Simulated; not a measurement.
A user runs the unnamed code on Ta (I4_1/amd, 2 atoms in the cell) and asks whether the run is sound. The aim is a self-consistent single point with DFT, PBE, plane waves, default PAW files.

This input was run:

Input for the unnamed code:
```yaml
# Ta
crystal:
  lattice:
    - [-2.54695500, 2.54695500, 1.38964900]
    - [2.54695500, -2.54695500, 1.38964900]
    - [2.54695500, 2.54695500, -1.38964900]
  atoms:
    - { symbol: Ta, position: [0.75000000, 0.25000000, 0.50000000] }
    - { symbol: Ta, position: [0.00000000, 0.00000000, 0.00000000] }
basis:
  ecutrho_ratio: 1
kpoints:
  mp_grid: { grid: [9, 9, 9] }
hamiltonian:
  xc: pbe
  pseudopotentials: { kind: paw }
scf:
  occupations: { method: cold, width: 0.2 }
output:
  forces: true
  eigenvalues: true
  stress: true
```

Log, with long lists cut:

```
WARN basis.ecutwfc = 420 eV, the default
WARN basis.ecutrho_ratio = 1 (ecutrho = 420 eV) is below the records' recommended cutoff
settings of this run that can trade accuracy for cost: basis.ecutrho_ratio < 4. Do not mix this run's numbers with those of runs without the same settings …
WARN dft: RAYON_NUM_THREADS=1 ignored (pool sized by the plan → 1); use --threads N
Pseudopotentials: kind: paw
Pseudopotential: Ta, paw, valence charge 13
Crystal: 2 atoms, lattice volume = 36.058 Å³
Basis set: ecut = 420 eV, 725 PW (Γ), exchange–correlation on 40×40×40 points (8 copies of the dense FFT grid, shifted against one another)
Bands: 17, of which v1, the nominal top of the filled ones, is band 13 counted from 1 (12 counted from 0)
Symmetry: 16 space group operations
Space group: I41/amd (ITA 141), of the structure as read, at distance tolerance 3.3e-5 Å
k-points: 75 of 729
Initial density: superposition of atomic densities (neutral atoms: chi_scale 0, normalization atom), corrected by the library's trained network
Initial wavefunctions: pseudopotential atomic-orbital guess
Eigensolver: davidson
Functional: x = pbe(κ = 0.804, μ = 0.2195149727645171), c = pbe(β = 0.06672455060314922)
SCF iter   1: F=—  HF=-19862.810047 eV  |F-HF|=—  |Δ(HF+E_count)|=         —  Δρ=9.08e-3  dr2=1.51e-2  ethr=1.77e-3  ⟨swp⟩=5.1  Hψ=5544  notcnv=0
all-band conjugate gradients solve this SCF's bands
preconditioner: auto → Kerker (q_TF=auto, 2.584 Å⁻¹)
SCF iter   2: F=—  HF=-19862.808586 eV  |F-HF|=—  |Δ(HF+E_count)|=   1.46e-3  S|Δr|=    0.00e0  Δρ=5.38e-3  dr2=5.74e-3  ethr=5.80e-5  ⟨swp⟩=1.5  Hψ=1975  notcnv=0
SCF iter   3: F=—  HF=-19862.807538 eV  |F-HF|=—  |Δ(HF+E_count)|=   1.05e-3  S|Δr|=    0.00e0  Δρ=4.59e-4  dr2=4.49e-5  ethr=2.21e-5  ⟨swp⟩=2.1  Hψ=1607  notcnv=0
SCF iter   4: F=—  HF=-19862.807457 eV  |F-HF|=—  |Δ(HF+E_count)|=   8.17e-5  S|Δr|=    0.00e0  Δρ=1.08e-4  dr2=3.83e-6  ethr=1.73e-7  ⟨swp⟩=2.4  Hψ=2104  notcnv=0
SCF iter   5: F=-19862.807456 eV  HF=-19862.807456 eV  |F-HF|=2.14e-8  |Δ(HF+E_count)|=   2.99e-7  S|Δr|=    0.00e0  Δρ=2.25e-5  dr2=9.28e-8  ethr=3.85e-10  ⟨swp⟩=4.0  Hψ=5848  notcnv=0
SCF 1 converged in 5 iterations: F = -19862.807456 eV  dr2 = 9.28e-8
Stability not checked (fill_not_monotonic)
Free energy (F): -19862.807456 eV
Internal energy: -19862.803940 eV  (E = F + TS)
E sigma→0 (E₀):  -19862.806284 eV
Entropy (-TS):   -0.003516 eV (-1.758 meV/atom)
Fermi energy:    19.002232 eV
--- Forces (eV/Å), atoms counted from 1 ---
  atom   1  Ta     0.00000000     0.00000000     0.00000000
  atom   2  Ta     0.00000000     0.00000000     0.00000000
--- Stress (GPa, compression-positive) ---
       19.291740       0.000000       0.000000
   [... lines left out ...]
  P = ⅓ Tr σ = 18.3533 GPa (183.533 kbar)
  The stress holds the Pulay correction, which leaves out the density cutoff's part. Without it, at fixed plane waves, as pw.x and ABINIT print it …
settings of this run that can trade accuracy for cost: basis.ecutrho_ratio < 4. Do not mix this run's numbers with those of runs without the same settings …
```

### Question
Is this run sound? If not, what is wrong?

### Answer
The run is not sound. The fault is a density cutoff or grid that is too coarse. The charge density holds wave vectors up to twice those of the orbitals (four times the energy cutoff), and augmentation charges need more still. To fix it, restore the density cutoff. The run converged in 5 iterations without an error; against the sound input the free energy is nearly the same (within 1 meV/atom) and the pressure goes from 16.31 to 18.35 GPa. The full log also holds (shortened here): “WARN basis.ecutrho_ratio = 1 (ecutrho = 420 eV) is below the records' recommended cutoff”. At a fixed set of plane waves, without the program's Pulay estimate, the pressure is 18.25 GPa against 16.25 GPa.

An input that runs soundly differs in these lines (not the only fix; some lines may just follow from the change or write a value another way):
```diff
-basis:
-  ecutrho_ratio: 1
```

With that input, the run converged in 6 iterations: free energy E − TS (on the zero of these files) -19862.8086 eV; Fermi level (on the code's own zero) 19.00 eV; pressure 16.31 GPa (DFT, PBE, plane waves, default PAW files).

On the sound input: the starting cell was generated: these elements placed on a structure prototype, without a prior relaxation; it need not be a known phase or ordering of this composition. Its lattice was rescaled by a random factor within 2.5 % of one. Spin-orbit coupling is off. Spin polarisation is off. With a pressure of about 16 GPa the cell is away from its equilibrium volume at this level. The unnamed code's pressure includes its estimate of the finite-basis (Pulay) stress.
